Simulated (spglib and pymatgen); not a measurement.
**MgTi(BiO3)2 structure problem**

```cif
data_Bi6Mg3O18Ti3
_chemical_formula_sum 'Mg3 Ti3 Bi6 O18'
_space_group_name_H-M_alt 'R3 :H'
_space_group_IT_number 146
_space_group_name_Hall 'R 3'
_cell_length_a 5.63040
_cell_length_b 5.63040
_cell_length_c 14.14665
_cell_angle_alpha 90.000
_cell_angle_beta 90.000
_cell_angle_gamma 120.000
loop_
_atom_site_label
_atom_site_type_symbol
_atom_site_symmetry_multiplicity
_atom_site_Wyckoff_symbol
_atom_site_fract_x
_atom_site_fract_y
_atom_site_fract_z
_atom_site_occupancy
Mg1 Mg 3 a 0.00000 0.00000 0.21380 1
Ti1 Ti 3 a 0.00000 0.00000 0.71501 1
Bi1 Bi 3 a 0.00000 0.00000 0.49666 1
Bi2 Bi 3 a 0.00000 0.00000 0.98949 1
O1 O 9 b 0.33018 0.23216 0.11074 1
O2 O 9 b 0.09678 0.36210 0.27987 1
```

Q: With the formal charges Mg +2, Ti +4, Bi +3, O -2, give the electrostatic site potentials and the Ewald energy per formula unit.

A: Ewald energy -336.24 eV per MgTi(BiO3)2 (-32442 kJ/mol). Potentials: Mg (3a) -27.28 V, Ti (3a) -43.53 V, Bi (3a at 0.000, 0.000, 0.497) -28.89 V, Bi (3a at 0.000, 0.000, 0.989) -28.86 V, O (9b at 0.330, 0.232, 0.111) 22.94 V, O (9b at 0.097, 0.362, 0.280) 22.15 V (zero of potential: the cell average). This is the point-charge term alone, without repulsion, polarisation or covalency.

Coordinates from mp-1222010 of the Materials Project (computed, not measured). Worked out with spglib and pymatgen to 0.01 Å.
